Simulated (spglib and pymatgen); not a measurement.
Space group Cmcm (No. 63); a = 4.0677 Å, b = 12.2021 Å, c = 8.8529 Å, α = β = γ = 90.00°

```tsv
atom	site	symmetry	x	y	z
Te	8f	m..	0.0000	0.3922	0.0522
Au	4c	m2m	0.0000	0.0852	0.7500
Cl	4c	m2m	0.0000	0.1658	0.2500
```

### Question
What layers does a cut along (001) meet, and what is the surface unit cell?

### Answer
Surface mesh 4.068 Å × 6.431 Å, angle 108.4°, area 24.82 Å². The stacking repeats (up to a lateral shift) every 8.853 Å. Layers (atoms within 0.1 Å grouped), per mesh:

```tsv
layer	height (Å)	atoms	gap to next (Å)
1	0.00	Te	0.92
2	0.92	Te	1.75
3	2.68	Au Cl	1.75
4	4.43	Te	0.92
5	5.35	Te	1.75
6	7.10	Au Cl	1.75
```

Structure: Materials Project mp-27490, relaxed with DFT. Analysis: spglib and pymatgen, 0.01 Å.
